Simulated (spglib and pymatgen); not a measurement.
**Ho2Mn12P7 in P-6**

Space group P-6 (No. 174); a = 9.2930 Å, b = 9.2930 Å, c = 3.5910 Å, α = 90.00°, β = 90.00°, γ = 120.00°

```tsv
atom	site	symmetry	x	y	z
Ho	1e	-6..	0.6667	0.3333	0.0000
Ho	1d	-6..	0.3333	0.6667	0.5000
Mn	3j	m..	0.0500	0.4263	0.0000
Mn	3j	m..	0.2769	0.1555	0.0000
Mn	3k	m..	0.6115	0.0464	0.5000
Mn	3k	m..	0.1028	0.2253	0.5000
P	3j	m..	0.2911	0.4107	0.0000
P	3k	m..	0.4092	0.1249	0.5000
P	1a	-6..	0.0000	0.0000	0.0000
```

Problem. Expand the sites to the full conventional cell.

Solution. 21 atoms, in fractional coordinates:

```
atom       x       y       z
----  ------  ------  ------
Ho    0.6667  0.3333  0.0000
Ho    0.3333  0.6667  0.5000
Mn    0.0500  0.4263  0.0000
Mn    0.3763  0.9500  0.0000
Mn    0.5737  0.6237  0.0000
Mn    0.2769  0.1555  0.0000
Mn    0.8445  0.1214  0.0000
Mn    0.8786  0.7231  0.0000
Mn    0.4349  0.3885  0.5000
Mn    0.6115  0.0464  0.5000
Mn    0.9536  0.5651  0.5000
Mn    0.1028  0.2253  0.5000
Mn    0.1225  0.8972  0.5000
Mn    0.7747  0.8775  0.5000
P     0.1196  0.7089  0.0000
P     0.2911  0.4107  0.0000
P     0.5893  0.8804  0.0000
P     0.4092  0.1250  0.5000
P     0.7158  0.5908  0.5000
P     0.8750  0.2842  0.5000
P     0.0000  0.0000  0.0000
```

The structure is the DFT-relaxed one (GGA, GGA+U or r2SCAN) of Materials Project entry mp-1192228. (spglib and pymatgen; tolerance 0.01 Å.)
